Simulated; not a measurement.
## SnSe2 (1T monolayer): converging the G0W0 gap

Aim: see how the G0W0 gap of SnSe2 (1T monolayer) on PBE moves with empty bands and screening cutoff, and what each rung costs.

Calculated with an electronic-structure code; G0W0 on PBE, plane waves, PAW; PAW set soft_1.

### 1. Starting point

The cell holds 3 atoms: 1 Sn and 2 Se. Its edges and angles: a = 3.829 Å, b = 3.829 Å, c = 29.600 Å, α = 90.0°, β = 90.0°, γ = 120.0°. Vacuum lies along c.

The structure was relaxed with PBE-D3(BJ). The runs that relaxed it are not among those shown. The Coulomb interaction is cut off across the vacuum.

### 2. 224 empty bands, screening to 41 eV

G0W0 replaces the xc potential by the self-energy, built once from these orbitals. Only a window of levels is corrected, while the sums run over the empty bands that the input names. This step takes PAW set soft_1 files.

The input, input.yaml:

```yaml
crystal:
  lattice:
    - [3.8291225314, 0.0, 0.0]
    - [-1.9145612657, 3.3161173864, 0.0]
    - [0.0, 0.0, 29.6]
  atoms:
    - { symbol: Sn, position: [0.0, 0.0, 0.5] }
    - { symbol: Se, position: [0.3333333333, 0.6666666667, 0.5539893258] }
    - { symbol: Se, position: [0.6666666667, 0.3333333333, 0.4460106742] }
  periodic: [true, true, false]
kpoints:
  mp_grid: { grid: [6, 6, 1] }
hamiltonian:
  xc: pbe
  pseudopotentials: { kind: paw, paw: { folder: soft_1 } }
scf:
  occupations: { method: fixed }
gw:
  n_empty_bands: 224
  ecut_chi: 41
  qp_bands: [v2, c2]
  qp_kpoints: band_edges
  screening: { model: contour_deformation }
```

Run with:

```console
$ dft run input.yaml --threads 4 --pin off --max-ram 17510MiB --backend cpu --events-out ev --progress --plain --runs-dir out
```

Numbers of over 12 decimals in the logs are rounded to 6 here.

What it wrote:

```text
Engine: dft, aarch64-unknown-linux-gnu
Pseudopotentials: kind: paw
Pseudopotential: Sn, paw, valence charge 14, recommended cutoff 420 eV (normal), soft_1/Sn.paw
Pseudopotential: Se, paw, valence charge 16, recommended cutoff 420 eV (normal), soft_1/Se.paw
Functional definition: PBE
  parameter kappa = 0.804
  parameter beta = 0.066725
  exchange = pbe_x(kappa = kappa, mu = beta*pi^2/3)
  correlation = pbe_c(beta = beta)
Crystal: 3 atoms, lattice volume = 375.855 Å³
Basis set: ecut = 420 eV, 7323 PW (Γ)
Bands: 28, of which v1, the nominal top of the filled ones, is band 23 counted from 1 (22 counted from 0)
Symmetry: 12 space group operations
Space group: P-3m1 (ITA 164), of the structure as read, at distance tolerance 7.2e-5 Å
k-points: 7 of 36
Non-local potential: Sn, projectors of the file, l = 0: 2, l = 1: 2, l = 2: 2, l = 3: 1
Non-local potential: Se, projectors of the file, l = 0: 2, l = 1: 2, l = 2: 3, l = 3: 1
PAW form: soft (Blöchl's): semilocal exchange-correlation on the pseudo side does not see the compensation charge
PAW one-centre angular grid: Sn, 590 points (default); XC on 64 Gauss nodes
PAW one-centre angular grid: Se, 590 points (default); XC on 64 Gauss nodes
Initial density: superposition of atomic densities (neutral atoms: chi_scale 0, normalization atom)
Initial wavefunctions: pseudopotential atomic-orbital guess
Functional: x = pbe(κ = 0.804, μ = 0.219515), c = pbe(β = 0.066725)
iter 1 solved again at ethr=2.26e-3 eV; its pass at ethr=3.10e-3 eV (dr2=1.04e0 eV) is discarded
SCF iter   1: F=—  HF=-16963.748054 eV  |F-HF|=—  |Δ(HF+E_count)|=         —  Δρ=1.36e-2  dr2=1.05e0  ethr=2.26e-3  ⟨swp⟩=1.7  Hψ=1072  notcnv=0  defer=18
preconditioner: auto → Resta (q_TF=auto, 1.922 Å⁻¹)  ε∞=1.4  [insulator: Δε(μ)=1.096 eV  Ē_g=15.762 eV  n_scr=36 (ndim 8)  ℏωp=9.8 eV  f_vac=0.763  ε∞_Penn≈1.4  vacuum switching on, ρ_ref=1.8e-2 e/Å³]
SCF iter   2: F=—  HF=-16963.485411 eV  |F-HF|=—  |Δ(HF+E_count)|=   2.63e-1  Δρ=5.94e-3  dr2=1.59e-1  ethr=2.26e-3  ⟨swp⟩=4.3  Hψ=348  notcnv=0  defer=20
SCF iter   3: F=—  HF=-16963.467294 eV  |F-HF|=—  |Δ(HF+E_count)|=   1.81e-2  Δρ=3.14e-3  dr2=3.93e-2  ethr=3.45e-4  ⟨swp⟩=3.7  Hψ=360  notcnv=0  defer=20
SCF iter   4: F=—  HF=-16963.463788 eV  |F-HF|=—  |Δ(HF+E_count)|=   3.51e-3  Δρ=9.36e-4  dr2=2.53e-3  ethr=8.53e-5  ⟨swp⟩=3.4  Hψ=298  notcnv=0  defer=20
SCF iter   5: F=—  HF=-16963.464075 eV  |F-HF|=—  |Δ(HF+E_count)|=   2.87e-4  Δρ=1.48e-4  dr2=5.72e-5  ethr=5.50e-6  ⟨swp⟩=3.0  Hψ=329  notcnv=0  defer=20
SCF iter   6: F=—  HF=-16963.464105 eV  |F-HF|=—  |Δ(HF+E_count)|=   3.00e-5  Δρ=4.58e-5  dr2=5.26e-6  ethr=1.24e-7  ⟨swp⟩=3.3  Hψ=390  notcnv=0  defer=20
SCF iter   7: F=—  HF=-16963.464108 eV  |F-HF|=—  |Δ(HF+E_count)|=   3.09e-6  Δρ=1.17e-5  dr2=3.31e-7  ethr=1.14e-8  ⟨swp⟩=3.0  Hψ=313  notcnv=0  defer=20
SCF iter   8: F=-16963.464108 eV  HF=-16963.464108 eV  |F-HF|=1.35e-9  |Δ(HF+E_count)|=   2.17e-7  Δρ=1.54e-6  dr2=6.02e-9  ethr=2.17e-10  ⟨swp⟩=20.6  Hψ=1233  notcnv=0
SCF 1 converged in 8 iterations: F = -16963.464108 eV  dr2 = 6.02e-9
  greatest PAW one-centre occupation: 1.000 electrons in one spin orbital (limit 2), on the Se atom at site 2 (counted from 0), in its partial waves of l = 2
NSCF: frozen V_eff on 7 k-points
G₀W₀ screening: q 1/7
[... further progress lines ...]
SCF converged after 8 iterations
Free energy (F): -16963.464108 eV
Harris-Foulkes:  -16963.464108 eV  (|F-HF|=1.35e-9)
Internal energy: -16963.464108 eV  (E = F + TS)
E sigma→0 (E₀):  -16963.464108 eV
Fermi energy:    -5.980821 eV
--- Per-component energies (eV) ---
  E_band       = -1498.823902
  E_kinetic    = 389.212821
  E_local      = -93397.962924  (includes V_loc(G=0)·N_el)
  E_nonlocal   = -563.662609
  E_hartree    = 46518.247108
  E_xc         = -295.030945
  E_vxc        = -259.745456  (∫ρ·V_xc dr)
  E_paw        = -8631.799618  (= ΣΔE_a)
  E_vpaw       = -703.164752  (= ΣTr[D̂ρ^β])
  E_aug_tail   = -0.000466  (compensation charges beyond the density's cutoff)
  E_ewald      = 39017.532526
  E_smearing   = -0.000000  (= −TS)
  E_closure    = 0.000000  (closes the sum)
  Σ components = -16963.464108   (vs F -16963.464108, Δ=0.00e0)
--- Band table (eV; the first three rows and the last of 7) ---
  k-point 0: bands = [... 19 lower, -6.4301, -6.4301, -6.0429, -6.0429, -4.3816, -2.8575, -1.3477, -1.3477, ... 1 higher]
  k-point 1: bands = [... 19 lower, -7.2253, -7.0877, -6.9372, -5.9808, -3.7340, -2.1118, -1.0358 (-1.0358°), -0.8101, ... 1 higher]
  k-point 2: bands = [... 19 lower, -8.2313, -7.8639, -6.7285, -6.1902, -4.6768, -1.7998, -0.5925, -0.2720, ... 1 higher]
  k-point 6: bands = [... 19 lower, -9.6011, -9.2336, -6.8415, -6.8415, -4.1753, -0.7480, -0.7480, 0.6122, ... 1 higher]
  ° read free of the cell's end (the report's vacuum.weakly_bound_levels)
--- G₀W₀: contour deformation, 7 samples at zero and on the imaginary axis and 3 off it, 36 q-points, 224 empty bands' worth ---
  eigenvalues of the whole cell's RPA ε∞ on this k-mesh (on a slab, of 1 + 4πα/V) = 1.1720, 3.3459, 3.3459; static W/v taken at q = 0 is 0.505263
  bands read: the sum over 247 bands ends inside a degenerate multiplet in 1 slot, whose members it reads at an even weight; the widest, k=6: bands 247 to 248 (counted from 1) at 1/2 each
  gw.qp_kpoints: band_edges: 6 of 7 stored k-points solved, in 1 pass; an edge of the gap read off the rows below is read off those points alone
    valence top: of the k-points left out ik 5 came nearest to being solved in a further pass, in band 23 (counted from 1, as in the quasiparticle table): it holds the edge there only if its correction is more favourable than any solved in that band by at least 0.546 eV; those differ by 0.133 eV
    conduction bottom: of the k-points left out ik 5 came nearest to being solved in a further pass, in band 24 (counted from 1, as in the quasiparticle table): it holds the edge there only if its correction is more favourable than any solved in that band by at least 0.877 eV; those differ by 0.162 eV
    ik  band        ε_KS         Σx   Σc(E_QP)       V_xc       Z   E_QP_lin       E_QP  E_QP is
     0    22     -6.0429   -17.4890     1.8022   -15.4998  0.7186    -6.2312    -6.2299  root
     0    23     -6.0429   -17.4890     1.8022   -15.4998  0.7186    -6.2312    -6.2299  root
     0    24     -4.3816   -11.1424    -2.4968   -14.4212  0.7587    -3.5765    -3.5997  root
     0    25     -2.8575    -8.1766    -3.4306   -12.2917  0.7637    -2.1581    -2.1730  root
     1    22     -6.9372   -16.4303     2.3106   -13.7624  0.6981    -7.3029    -7.2946  root
     1    23     -5.9808   -17.4697     1.8199   -15.4580  0.7200    -6.1738    -6.1726  root
     1    24     -3.7340   -11.8178    -2.7478   -15.4334  0.7323    -2.8349    -2.8663  root
     1    25     -2.1118    -7.7629    -3.4154   -11.8602  0.7670    -1.4122    -1.4299  root
     2    22     -6.7285   -16.8928     2.2894   -14.2661  0.7025    -7.0717    -7.0658  root
     2    23     -6.1902   -17.3707     1.9125   -15.2317  0.7150    -6.4186    -6.4167  root
     2    24     -4.6768   -10.7045    -2.6114   -14.0760  0.7436    -3.8959    -3.9167  root
     2    25     -1.7998    -7.8910    -3.4866   -12.0714  0.7579    -1.0937    -1.1060  root
     3    22     -6.7162   -16.8703     2.2223   -14.3167  0.7020    -7.0516    -7.0475  root
     3    23     -6.3127   -17.3413     1.9657   -15.1349  0.7112    -6.5558    -6.5533  root
     3    24     -5.1950   -10.7103    -2.3911   -13.8122  0.7455    -4.4677    -4.4841  root
     3    25     -1.8866    -7.7571    -3.5099   -11.9378  0.7669    -1.1943    -1.2157  root
     4    22     -6.9044   -16.4799     2.0436   -14.1468  0.6958    -7.1978    -7.1938  root
     4    23     -6.4742   -16.9590     2.1353   -14.5175  0.7108    -6.7845    -6.7804  root
     4    24     -3.7951   -11.8600    -2.8005   -15.5334  0.7267    -2.8827    -2.9222  root
     4    25     -1.2841    -7.8064    -3.6752   -12.2273  0.7563    -0.5135    -0.5385  root
     6    22     -6.8415   -16.8288     2.2572   -14.2513  0.6975    -7.1686    -7.1617  root
     6    23     -6.8415   -16.8288     2.2572   -14.2513  0.6975    -7.1686    -7.1617  root
     6    24     -4.1753   -11.0837    -2.7457   -14.6533  0.7317    -3.3225    -3.3514  root
     6    25     -0.7480    -7.8996    -3.7265   -12.3685  0.7474     0.0277    -0.0055  root
```

It took 52 s on 4 threads of Arm Neoverse V1, shared host; peak memory 1.5 GiB.

Numbers from this step:

```yaml
bands_summed: 247
plane_waves_in_the_screening_matrix: 181
q_points_in_the_mesh: 36
g0w0_gap_on_the_mesh: 1.688 eV
k_of_the_valence_top: 0, 0.1667, 0
k_of_the_conduction_bottom: 0, -0.5, 0
starting_gap_on_the_mesh: 0.7858 eV
z_at_the_valence_top: 0.7200
z_at_the_conduction_bottom: 0.7455
least_direct_g0w0_gap_on_the_computed_points: 2.069 eV
```

The gap on the mesh goes from 0.79 eV to 1.69 eV, a correction of +0.90 eV. Between the two edge states, bare exchange in place of the xc potential would open the gap by 5.11 eV, and correlation takes back 4.21 eV.

### 3. 554 empty bands, screening to 75 eV

Bands and screening cutoff are moved together, since each hides the error of the other.

input.yaml: that of step 2 with these lines changed.

```diff
@@ -17,5 +17,6 @@
   occupations: { method: fixed }
+  convergence: { dr2_threshold: 1.0e-10 }
 gw:
-  n_empty_bands: 224
-  ecut_chi: 41
+  n_empty_bands: 554
+  ecut_chi: 75.0
   qp_bands: [v2, c2]
```

What it wrote:

```text
[...]
Crystal: 3 atoms, lattice volume = 375.855 Å³
Basis set: ecut = 420 eV, 7323 PW (Γ)
Bands: 28, of which v1, the nominal top of the filled ones, is band 23 counted from 1 (22 counted from 0)
[... 1 set-up line left out ...]
[...]
k-points: 7 of 36
[...]
SCF iter  10: F=-16963.464108 eV  HF=-16963.464108 eV  |F-HF|=1.46e-11  |Δ(HF+E_count)|=  1.49e-10  Δρ=6.78e-8  dr2=1.39e-11  ethr=1.00e-12  ⟨swp⟩=21.3  Hψ=1246  notcnv=0
SCF 1 converged in 10 iterations: F = -16963.464108 eV  dr2 = 1.39e-11
[...]
NSCF: frozen V_eff on 7 k-points
G₀W₀ screening: q 1/7
[... further progress lines ...]
SCF converged after 10 iterations
Free energy (F): -16963.464108 eV
[...]
Internal energy: -16963.464108 eV  (E = F + TS)
E sigma→0 (E₀):  -16963.464108 eV
Fermi energy:    -5.980864 eV
[...]
--- Band table (eV; the first three rows and the last of 7) ---
  k-point 0: bands = [... 19 lower, -6.4301, -6.4301, -6.0430, -6.0430, -4.3816, -2.8576, -1.3478, -1.3478, ... 1 higher]
  k-point 1: bands = [... 19 lower, -7.2254, -7.0877, -6.9372, -5.9809, -3.7341, -2.1118, -1.0358 (-1.0358°), -0.8102, ... 1 higher]
  k-point 2: bands = [... 19 lower, -8.2313, -7.8639, -6.7285, -6.1902, -4.6768, -1.7998, -0.5925, -0.2721, ... 1 higher]
  k-point 6: bands = [... 19 lower, -9.6012, -9.2336, -6.8415, -6.8415, -4.1754, -0.7480, -0.7480, 0.6121, ... 1 higher]
  ° read free of the cell's end (the report's vacuum.weakly_bound_levels)
[...]
0    22     -6.0430   -17.4890     1.5201   -15.4998  0.7122    -6.5209    -6.5121  root
     0    23     -6.0430   -17.4890     1.5201   -15.4998  0.7122    -6.5209    -6.5121  root
     0    24     -4.3816   -11.1425    -2.7595   -14.4212  0.7560    -3.8534    -3.8624  root
     0    25     -2.8576    -8.1766    -3.6389   -12.2917  0.7632    -2.3741    -2.3814  root
     1    22     -6.9372   -16.4303     2.0774   -13.7623  0.6938    -7.5492    -7.5278  root
     1    23     -5.9809   -17.4697     1.5322   -15.4580  0.7137    -6.4691    -6.4604  root
     1    24     -3.7341   -11.8178    -3.0501   -15.4334  0.7281    -3.1559    -3.1687  root
     1    25     -2.1118    -7.7629    -3.6291   -11.8602  0.7675    -1.6353    -1.6436  root
[...]
6    22     -6.8415   -16.8288     2.0155   -14.2513  0.6921    -7.4206    -7.4035  root
     6    23     -6.8415   -16.8288     2.0155   -14.2513  0.6921    -7.4206    -7.4035  root
     6    24     -4.1754   -11.0837    -3.0266   -14.6533  0.7276    -3.6213    -3.6323  root
     6    25     -0.7480    -7.8996    -3.9550   -12.3685  0.7433    -0.2191    -0.2341  root
```

Elapsed: 4.4 min, on 4 threads; peak memory 3.9 GiB.

This step gave:

```yaml
bands_summed: 577
plane_waves_in_the_screening_matrix: 563
q_points_in_the_mesh: 36
g0w0_gap_on_the_mesh: 1.717 eV
k_of_the_valence_top: 0, 0.1667, 0
k_of_the_conduction_bottom: 0, -0.5, 0
starting_gap_on_the_mesh: 0.7858 eV
z_at_the_valence_top: 0.7137
z_at_the_conduction_bottom: 0.7419
least_direct_g0w0_gap_on_the_computed_points: 2.076 eV
```

Against the run with 6×6×1 mesh, 224 empty bands, screening to 41 eV, PAW set soft_1 files, the gap moves by +0.03 eV.

### 4. Convergence and cost

Times are wall times on 4 threads of Arm Neoverse V1, shared host, good to a factor of about two.

```
 mesh           files            frequency  bands summed  cutoff (eV)  start (eV)  G0W0 (eV)     time  host memory (GiB)
6×6×1  PAW set soft_1  contour deformation           247           41       0.786      1.688     52 s                1.5
6×6×1  PAW set soft_1  contour deformation           577           75       0.786      1.717  4.4 min                3.9
```

How the two edges are built up, in eV (the quasiparticle level is the starting level plus Σx plus Σc less Vxc):

```
      run               edge  start      Σx     Σc     Vxc     Z     QP
247 bands        valence top  -5.98  -17.47   1.82  -15.46  0.72  -6.17
247 bands  conduction bottom  -5.20  -10.71  -2.39  -13.81  0.75  -4.48
577 bands        valence top  -5.98  -17.47   1.53  -15.46  0.71  -6.46
577 bands  conduction bottom  -5.20  -10.71  -2.65  -13.81  0.74  -4.74
```

### 5. Results

```yaml
247_bands_41_ev: 1.688 eV
577_bands_75_ev: 1.717 eV
estimated_limit_in_bands_and_cutoff: 1.74 eV
mesh_and_start: 6×6×1, PBE
```

**Reading.** A line in one over the bands through the two rungs gives 1.74 eV, +0.02 eV from the top rung; with two points alone it is an unchecked estimate. The rungs stand 0.05 eV (247 bands) and 0.02 eV (577 bands) from it. From 247 to 577 bands the gap moves by +0.03 eV while the time grows 5.0-fold. Σc changes by −0.29 eV at the valence top and −0.26 eV at the conduction bottom, so the levels themselves move more than the gap between them. The mesh in the plane is coarse for a sheet; gap and any exciton binding can still move on denser ones. The many-body steps are scalar-relativistic: spin-orbit coupling is not in them.

[Paths, hosts, dates, memory and timing lines, banners, echoed tables and standing remarks are left out of the program output.]

[Logs are printed without paths, hosts, clocks, repeated set-up lines and the standing remarks that a program may print on its own settings, such as how far it seeks lower states.]

[Runs of the session that timed out or met a known fault of the program may be left out.]

[Cells called generated may have been cut or substituted from an entry of the Crystallography Open Database or the Materials Project.]

[Hosts, paths, dates, database ids (printed as entryN), source tags and the programs' standing remarks are cut or masked in the printed files.]
